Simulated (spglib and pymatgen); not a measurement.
Space group R-3, hexagonal axes (No. 148); a = b = 5.5385 Å, c = 14.3371 Å, α = β = 90.00°, γ = 120.00°

```
atom  site  symmetry       x       y       z
----  ----  --------  ------  ------  ------
Zn      3b       -3.  0.0000  0.0000  0.5000
Bi      3a       -3.  0.0000  0.0000  0.0000
F      18f         1  0.0142  0.4091  0.2465
```

Which tensor components does the point group allow?


```
Item                                                                                                                  Value
------------------------  -------------------------------------------------------------------------------------------------
Point group                                                                                                              -3
Centre of inversion                                                                                                     yes
Chiral (Sohncke) group                                                                                                   no
Spontaneous polarisation                                                                                          forbidden
Dielectric tensor                                                                     2 independent; non-zero ε11, ε22, ε33
Piezoelectric tensor                                                                                               all zero
Elastic tensor            7 independent; non-zero C11, C12, C13, C14, C15, C22, C23, C24, C25, C33, C44, C46, C55, C56, C66
```

(Cartesian frame: a along x, b in the xy plane; Voigt indices.)

Coordinates from mp-1446593 of the Materials Project (computed, not measured). Analysis: spglib and pymatgen, 0.01 Å.
